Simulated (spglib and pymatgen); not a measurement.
Space group I4/mmm (No. 139); a = 5.312 Å, b = 5.312 Å, c = 38.704 Å, α = 90.00°, β = 90.00°, γ = 90.00°

| atom | site | symmetry | x | y | z |
|---|---|---|---|---|---|
| Ba | 4c | mmm. | 0.0000 | 0.5000 | 0.0000 |
| Ba | 4e | 4mm | 0.0000 | 0.0000 | 0.0843 |
| Ba | 4e | 4mm | 0.0000 | 0.0000 | 0.3399 |
| Ba | 4d | -4m2 | 0.0000 | 0.5000 | 0.2500 |
| Bi | 4e | 4mm | 0.0000 | 0.0000 | 0.4325 |
| Bi | 4e | 4mm | 0.0000 | 0.0000 | 0.1796 |
| H | 4e | 4mm | 0.0000 | 0.0000 | 0.2709 |
| O | 2a | 4/mmm | 0.0000 | 0.0000 | 0.0000 |

Describe the stacking of atomic layers parallel to (001) and the surface mesh of an ideal cut.

Surface mesh 5.312 Å × 5.312 Å, angle 90.0°, area 28.22 Å². The stacking repeats (up to a lateral shift) every 19.352 Å. Layers (atoms within 0.1 Å grouped), per mesh:

```json
[
 {"layer": "1", "height (Å)": "0.00", "atoms": "Ba", "gap to next (Å)": "0.76"},
 {"layer": "2", "height (Å)": "0.76", "atoms": "Bi", "gap to next (Å)": "1.92"},
 {"layer": "3", "height (Å)": "2.67", "atoms": "H", "gap to next (Å)": "0.81"},
 {"layer": "4", "height (Å)": "3.48", "atoms": "Ba2", "gap to next (Å)": "0.81"},
 {"layer": "5", "height (Å)": "4.29", "atoms": "H", "gap to next (Å)": "1.92"},
 {"layer": "6", "height (Å)": "6.20", "atoms": "Bi", "gap to next (Å)": "0.76"},
 {"layer": "7", "height (Å)": "6.96", "atoms": "Ba", "gap to next (Å)": "2.94"},
 {"layer": "8", "height (Å)": "9.90", "atoms": "Ba", "gap to next (Å)": "0.65"},
 {"layer": "9", "height (Å)": "10.54", "atoms": "Bi", "gap to next (Å)": "2.61"},
 {"layer": "10", "height (Å)": "13.16", "atoms": "Ba2 O", "gap to next (Å)": "2.61"},
 {"layer": "11", "height (Å)": "15.77", "atoms": "Bi", "gap to next (Å)": "0.65"},
 {"layer": "12", "height (Å)": "16.42", "atoms": "Ba", "gap to next (Å)": "2.94"}
]
```

The structure is the DFT-relaxed one (GGA, GGA+U or r2SCAN) of Materials Project entry mp-865213. Analysis: spglib and pymatgen, 0.01 Å.
